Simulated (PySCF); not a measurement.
SnH2FCl, SMILES [F][SnH2][Cl].

The structure is a stationary point at r2SCAN-D4/def2-TZVP. The def2 effective core potentials stand for the cores of Sn; spin–orbit coupling is left out.

The numbers are results of PySCF 2.14.0 with r2SCAN-D4/def2-TZVP, not measurements.

Frequencies are harmonic and unscaled.

Task: List the normal modes with their intensities. (An estimate is asked for; the answer gives what the named calculation found.)

Result: 
| mode | ν (cm⁻¹) | IR (km/mol) | moving atoms (share of kinetic energy) |
|---|---|---|---|
| 1 | 146 | 9.4 | F 61 %, Cl 25 %, Sn 14 % |
| 2 | 381 | 59.7 | Cl 76 %, Sn 24 % |
| 3 | 439 | 42.9 | H 89 % |
| 4 | 497 | 3.2 | H 96 % |
| 5 | 616 | 148.6 | F 57 %, H 29 %, Sn 14 % |
| 6 | 647 | 54.3 | H 76 %, F 22 % |
| 7 | 659 | 69.7 | H 91 %, F 9 % |
| 8 | 1966 | 51.8 | H 100 % |
| 9 | 1989 | 120.2 | H 99 % |
